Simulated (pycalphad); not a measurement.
## Effect of Fe content in Al-Fe-Mg-Cu

CALPHAD calculation (pycalphad, COST 507 light-alloy database (1999)), 1 atm. The data set is of 1999 and partly superseded. The system is extrapolated from its subsystems; higher-order compounds may be missing. Amounts are mole fractions of atoms.

```
alloy                           liquidus (K)  first solid  solidus (K)                                             phases at 550 K
------------------------------  ------------  -----------  -----------  ----------------------------------------------------------
Al-1.69Fe-0.39Mg-0.87Cu (at.%)           [?]      AL13FE4          [?]                                                         [?]
Al-2.53Fe-0.39Mg-0.87Cu (at.%)          1066      AL13FE4          870                     fcc 0.87, AL13FE4 0.11, ALCU_THETA 0.02
Al-3.38Fe-0.39Mg-0.87Cu (at.%)          1109      AL13FE4          868                     fcc 0.83, AL13FE4 0.14, ALCU_THETA 0.02
Al-5.07Fe-0.39Mg-0.87Cu (at.%)          1175      AL13FE4          863  fcc 0.76, AL13FE4 0.22, ALCU_THETA 0.02, SPHASE under 0.01
Al-6.76Fe-0.39Mg-0.87Cu (at.%)          1227      AL13FE4          857  fcc 0.69, AL13FE4 0.29, ALCU_THETA 0.02, SPHASE under 0.01
```

Task: Some entries are withheld; supply them.

Result: 
- Al-1.69Fe-0.39Mg-0.87Cu (at.%), liquidus (K): 1013
- Al-1.69Fe-0.39Mg-0.87Cu (at.%), solidus (K): 872
- Al-1.69Fe-0.39Mg-0.87Cu (at.%), phases at 550 K: fcc 0.91, AL13FE4 0.07, ALCU_THETA 0.02

Database names, with the compositions (at.%) that they take in these runs: AL13FE4: Al 76 Fe 24; ALCU_THETA: Al 67 Cu 33; SPHASE: Al 50 Mg 25 Cu 25.
